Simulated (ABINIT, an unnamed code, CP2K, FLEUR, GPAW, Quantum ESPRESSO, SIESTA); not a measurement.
**One structure in several programs: VPt (P1, 2 atoms in the cell)**

Self-consistent single point.

```
CELL_PARAMETERS angstrom
      2.68627     0.00000     0.00000
      0.00000     2.68627     0.00000
      0.00000     0.00000     3.89258
ATOMIC_POSITIONS crystal
  V  0.47178 0.46256 0.50836
  Pt 0.02822 0.03744 0.99164
```

All programs got the same cell, k-point mesh and kind of occupations (in the unnamed code's words: kpoints.mp_grid.grid = 8 8 6; scf.occupations.method = gaussian; scf.occupations.width = 0.136 eV); potentials, basis and cutoffs are each program's usual ones.

```csv
code,model,pressure (GPa),largest force (eV/Å),k-points,cutoff
GPAW,"LDA (Perdew-Wang 92), GPAW PAW datasets LDA (gpaw-data 1.0.1)",-7.35,1.214,196,800 eV
Quantum ESPRESSO,"LDA (PZ), GBRV 1.5 ultrasoft (LDA) pseudopotentials",-7.52,1.237,196,50 Ry
SIESTA,"LDA PW92, numerical atomic orbitals DZP, PseudoDojo LDA standard norm-conserving potentials (rewritten from UPF to PSML)",-10.39,1.329,223,grid 300 Ry
unnamed code,"LDA (PW92), PAW files made with PBE",-7.41,1.235,196,default
CP2K,"LDA (Pade form), GPW, TZVP-MOLOPT-SR-GTH basis, GTH-PADE potentials (GTH_POTENTIALS)",-10.81,1.537,384,grid 600 Ry
ABINIT,"LDA (PW92), PAW (JTH v2.0 LDA PAW)",-6.76,1.244,196,60 Ry
FLEUR,"LDA (Vosko-Wilk-Nusair), all-electron FLAPW (FLEUR), scalar-relativistic valence",–,1.226,196,Kmax 3.7 1/bohr
```

A dash marks a value that a program does not give, or that is left out as unsure.

The spread over the programs that give each value: pressure within 4.05 GPa; largest force within 0.323 eV/Å.

The starting cell comes from a database of computed structures (which also holds hypothetical and non-ambient phases and stackings), without a prior relaxation at this level. Its atoms were displaced at random from the sites of space group no. 123. On the unnamed code's run: Spin-orbit coupling is off. Spin polarisation is off. In the base run, with a pressure of about -7 GPa the cell is away from its equilibrium volume at this level. In the base run, forces exceed 1 eV/Å.

Why do the programs differ, and what cannot be compared?

Differences of this kind can come from the potentials, where these differ, and from what each basis and cutoff leave unconverged. The valence holds different numbers of electrons (GPAW 29, Quantum ESPRESSO 29, SIESTA 31, the unnamed code 31, CP2K 31, ABINIT 23, FLEUR 29). The zero of total energies and Fermi levels follows the potentials and each program's conventions, so they are not compared here. SIESTA and CP2K use small atom-centred bases, whose incompleteness enters pressures, forces and empty levels differently from a plane-wave cutoff. FLEUR treats all electrons, but the usual bases taken here (sphere radii, linearisation, local orbitals, empty states) were not tested for convergence, so the values are no reference for the others. The unnamed code's pressure is given at a fixed set of plane waves, as the other plane-wave codes print theirs; with its correction for the finite basis it is -7.30 GPa. The same LDA comes in different parametrisations, which differ slightly. The programs reduce the same mesh by symmetry to different extents, which changes the work and not the result. In the pressure, SIESTA (by 3.01) and CP2K (by 3.43) lie more than 1 GPa from the median of the plane-wave programs. In the force vectors, SIESTA (by 0.119) and CP2K (by 0.305) lie more than 0.08 eV/Å from the median of the plane-wave programs.

Left out of this page: Elk (not drawn, or without a comparable value).

Keys are those of the unnamed code.
